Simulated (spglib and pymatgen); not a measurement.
Simulated powder pattern, Cu Kα, λ = 1.54184 Å (kinematic, ideal powder, no thermal factors, no anomalous dispersion; the 14 strongest lines at most, above 1 %, up to 2θ = 90°):

```csv
2θ (°),I/Imax (%)
15.18,26
17.16,85
25.79,56
26.20,100
27.15,29
28.33,55
28.79,84
29.55,68
30.05,43
33.03,45
37.46,27
39.23,38
39.41,31
52.35,44
```

Problem. Which structure gives this pattern?
A) Er5(MoO6)2, C2/m (No. 12), a = 12.2691 Å, b = 5.9541 Å, c = 7.2936 Å, α = γ = 90.00°, β = 107.36°
B) Hg2Mo2O7, P-1 (No. 2), a = 7.0980 Å, b = 7.1612 Å, c = 8.1712 Å, α = 64.72°, β = 66.40°, γ = 66.88°
C) Hg2Mo2O7, P2/c (No. 13), a = 6.0332 Å, b = 3.9727 Å, c = 14.4488 Å, α = γ = 90.00°, β = 104.63°
D) CaMoO3, P2₁/c (No. 14), a = 7.9157 Å, b = 5.5263 Å, c = 5.7505 Å, α = γ = 90.00°, β = 90.62°

Solution. C, Hg2Mo2O7, P2/c (No. 13), a = 6.0332 Å, b = 3.9727 Å, c = 14.4488 Å, α = γ = 90.00°, β = 104.63°

Other candidates: CaMoO3, DFT-relaxed, Materials Project mp-607467; Hg2Mo2O7, DFT-relaxed, Materials Project mp-554533; Er5(MoO6)2, DFT-relaxed, Materials Project mp-1105166.

Structure: Materials Project mp-30136, relaxed with DFT. Analysis: spglib and pymatgen, 0.01 Å.
